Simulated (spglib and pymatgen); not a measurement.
Space group F-43m (No. 216); a = 7.990 Å, b = 7.990 Å, c = 7.990 Å, α = 90.00°, β = 90.00°, γ = 90.00°

| atom | site | symmetry | x | y | z |
|---|---|---|---|---|---|
| Ca | 4d | -43m | 0.7500 | 0.7500 | 0.7500 |
| Sm | 4a | -43m | 0.0000 | 0.0000 | 0.0000 |
| Al | 16e | .3m | 0.3750 | 0.3750 | 0.3750 |

Task: Expand the sites to the full conventional cell.

Result: 24 atoms, in fractional coordinates:

```
atom       x       y       z
----  ------  ------  ------
Ca    0.2500  0.2500  0.7500
Ca    0.2500  0.7500  0.2500
Ca    0.7500  0.2500  0.2500
Ca    0.7500  0.7500  0.7500
Sm    0.0000  0.0000  0.0000
Sm    0.0000  0.5000  0.5000
Sm    0.5000  0.0000  0.5000
Sm    0.5000  0.5000  0.0000
Al    0.1250  0.1250  0.3750
Al    0.1250  0.3750  0.1250
Al    0.1250  0.6250  0.8750
Al    0.1250  0.8750  0.6250
Al    0.3750  0.1250  0.1250
Al    0.3750  0.3750  0.3750
Al    0.3750  0.6250  0.6250
Al    0.3750  0.8750  0.8750
Al    0.6250  0.1250  0.8750
Al    0.6250  0.3750  0.6250
Al    0.6250  0.6250  0.3750
Al    0.6250  0.8750  0.1250
Al    0.8750  0.1250  0.6250
Al    0.8750  0.3750  0.8750
Al    0.8750  0.6250  0.1250
Al    0.8750  0.8750  0.3750
```

Coordinates from mp-1227030 of the Materials Project (computed, not measured). Worked out with spglib and pymatgen to 0.01 Å.
